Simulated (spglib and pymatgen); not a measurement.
**K₃SiN(OF₂)₃ structure problem**

Space group P6₃/mmc (No. 194); a = b = 5.7219 Å, c = 14.8903 Å, α = β = 90.00°, γ = 120.00°

```tsv
atom	site	symmetry	x	y	z
K	4f	3m.	0.6667	0.3333	0.0880
K	2b	-6m2	0.0000	0.0000	0.2500
Si	2a	-3m.	0.0000	0.0000	0.0000
N	2c	-6m2	0.3333	0.6667	0.2500
O	6h	mm2	0.0770	0.5385	0.2500
F	12k	.m.	0.1416	0.2833	0.0666
```

### Question
Which lines does a powder of this crystal give with Cu Kα radiation (λ = 1.54184 Å)?

### Answer
Simulated powder pattern, Cu Kα, λ = 1.54184 Å (kinematic, ideal powder, no thermal factors, no anomalous dispersion; the 30 strongest lines at most, above 1 %, up to 2θ = 90°):

| 2θ (°) | d (Å) | I/Imax (%) | hkl |
|---|---|---|---|
| 11.89 | 7.445 | 20 | (0002) |
| 17.90 | 4.955 | 34 | (1 0 -1 0) |
| 21.54 | 4.125 | 12 | (1 0 -1 2) |
| 23.90 | 3.723 | 15 | (0004) |
| 25.40 | 3.507 | 80 | (1 0 -1 3) |
| 30.02 | 2.976 | 35 | (1 0 -1 4) |
| 31.26 | 2.861 | 59 | (1 1 -2 0) |
| 36.20 | 2.482 | 52 | (0006) |
| 36.77 | 2.444 | 18 | (2 0 -2 1) |
| 38.29 | 2.351 | 39 | (2 0 -2 2) |
| 40.70 | 2.217 | 100 | (2 0 -2 3) |
| 43.90 | 2.063 | 45 | (2 0 -2 4) |
| 47.75 | 1.905 | 17 | (2 0 -2 5) |
| 48.56 | 1.875 | 9.7 | (1 1 -2 6) |
| 54.87 | 1.673 | 16 | (2 1 -3 4) |
| 55.64 | 1.652 | 5.8 | (3 0 -3 0) |
| 58.84 | 1.569 | 6.2 | (1 0 -1 9) |
| 59.22 | 1.560 | 6.2 | (1 1 -2 8) |
| 62.08 | 1.495 | 6.5 | (2 1 -3 6) |
| 62.40 | 1.488 | 20 | (2 0 -2 8) |
| 64.51 | 1.444 | 5.4 | (3 0 -3 5) |
| 65.22 | 1.430 | 23 | (2 2 -4 0) |
| 66.52 | 1.406 | 6.1 | (2 1 -3 7) |
| 68.15 | 1.376 | 9.7 | (2 0 -2 9) |
| 71.19 | 1.325 | 8.2 | (3 1 -4 3) |
| 71.45 | 1.320 | 7.7 | (2 1 -3 8) |
| 73.44 | 1.289 | 9.2 | (3 1 -4 4) |
| 76.93 | 1.239 | 13 | (2 2 -4 6) |
| 85.25 | 1.138 | 6.7 | (1 1 -2 12) |
| 88.16 | 1.108 | 6.8 | (3 2 -5 3) |

Structure: Materials Project mp-6872, relaxed with DFT. Analysis: spglib and pymatgen, 0.01 Å.
